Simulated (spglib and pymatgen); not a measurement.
Total pair distribution g(r) of the ideal crystal, all pairs weighted alike, broadened by a Gaussian of σ = 0.08 Å:

(r (Å), g(r)): (1.6, 0.00); (1.7, 0.07); (1.8, 0.69); (1.9, 1.52); (2.0, 0.76); (2.1, 0.64); (2.2, 1.14); (2.3, 0.63); (2.4, 0.79); (2.5, 0.76); (2.6, 0.32); (2.7, 0.92); (2.8, 1.81); (2.9, 2.64); (3.0, 3.07); (3.1, 2.49); (3.2, 0.98); (3.3, 0.35); (3.4, 0.26); (3.5, 0.40); (3.6, 0.41); (3.7, 0.45); (3.8, 0.72); (3.9, 0.62); (4.0, 1.22); (4.1, 1.31); (4.2, 0.75); (4.3, 1.04); (4.4, 0.71); (4.5, 0.19); (4.6, 0.16); (4.7, 0.58); (4.8, 1.20); (4.9, 1.60); (5.0, 1.73); (5.1, 1.58); (5.2, 1.99); (5.3, 2.18); (5.4, 1.24); (5.5, 0.42); (5.6, 0.51); (5.7, 0.56); (5.8, 0.27); (5.9, 0.61); (6.0, 1.37)

### Question
To which candidate does the pair distribution belong?
A. Sr2SmNbO6, P2₁/c (No. 14), a = 5.8945 Å, b = 6.0356 Å, c = 10.2487 Å, α = γ = 90.00°, β = 124.84°
B. Sr2NbInO6, P2₁/c (No. 14), a = 5.7972 Å, b = 5.8514 Å, c = 10.0474 Å, α = γ = 90.00°, β = 125.17°
C. Ba3SrNb2O9, P6₃/mmc (No. 194), a = b = 6.1004 Å, c = 16.1107 Å, α = β = 90.00°, γ = 120.00°
D. Ba3SrRu2O9, C2/c (No. 15), a = 6.0130 Å, b = 10.3524 Å, c = 15.1874 Å, α = γ = 90.00°, β = 91.72°

### Answer
C, Ba3SrNb2O9, P6₃/mmc (No. 194), a = b = 6.1004 Å, c = 16.1107 Å, α = β = 90.00°, γ = 120.00°

Other candidates: Sr2NbInO6, DFT-relaxed, Materials Project mp-20222; Sr2SmNbO6, DFT-relaxed, Materials Project mp-8496; Ba3SrRu2O9, DFT-relaxed, Materials Project mp-6641.

Coordinates from mp-540794 of the Materials Project (computed, not measured). Analysis: spglib and pymatgen, 0.01 Å.
